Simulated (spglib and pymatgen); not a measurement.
```
CELL_PARAMETERS angstrom
      4.90641     0.00000     0.00000
      0.00000    11.11237     0.00000
     -4.31070     0.00000     5.39721
ATOMIC_POSITIONS crystal
  Ag 0.25127 0.68505 0.97584
  Ag 0.74873 0.31495 0.02416
  Ag 0.74873 0.18505 0.52416
  Ag 0.25127 0.81495 0.47584
  Ag 0.50000 0.00000 0.00000
  Ag 0.50000 0.50000 0.50000
  F  0.03489 0.09158 0.83191
  F  0.96511 0.90842 0.16809
  F  0.96511 0.59158 0.66809
  F  0.03489 0.40842 0.33191
  F  0.44544 0.28275 0.23273
  F  0.55456 0.71725 0.76727
  F  0.55456 0.78275 0.26727
  F  0.44544 0.21725 0.73273
  F  0.58715 0.46632 0.83870
  F  0.41285 0.53368 0.16130
  F  0.41285 0.96632 0.66130
  F  0.58715 0.03368 0.33870
  F  0.08202 0.66772 0.28802
  F  0.91798 0.33228 0.71198
  F  0.91798 0.16772 0.21198
  F  0.08202 0.83228 0.78802
```

Question: Compute the reciprocal basis b1, b2, b3 (a_i·b_j = 2π δ_ij).

Answer: rows in 1/Å:
```
1.2806  0.0000  1.0228
0.0000  0.5654  0.0000
0.0000  0.0000  1.1642
```

Zone volume 0.8429 Å⁻³.

Question: Reduce the Γ-centred 6×2×4 Monkhorst–Pack mesh by symmetry and time reversal: how many points are left?

Answer: 28 of 48.

Structure: Materials Project mp-562412, relaxed with DFT. (spglib and pymatgen; tolerance 0.01 Å.)
